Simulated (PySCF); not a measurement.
Precursor series Zr OH-H. All species are isolated molecules in the gas phase. One relaxed conformer stands for each flexible species; it need not be the lowest.

Level of theory: PBE-D3(BJ)/def2-TZVP // PBE-D3(BJ)/def2-SVP run with PySCF. All candidates: neutral, multiplicity 1. 

```yaml
HOMO–LUMO gap: 6.13 eV
HOMO: -6.77 eV
LUMO: -0.64 eV
```

Q: Name which member has these values.
A. [Zr(OH)2(H)2]
B. [Zr(OH)4]
C. [Zr(OH)3(H)]
D. [Zr(H)4]

A: B, [Zr(OH)4]. The others give [Zr(OH)3(H)]: 5.15 eV, -6.23 eV, -1.08 eV; [Zr(OH)2(H)2]: 4.01 eV, -6.30 eV, -2.29 eV; [Zr(H)4]: 3.69 eV, -7.20 eV, -3.52 eV
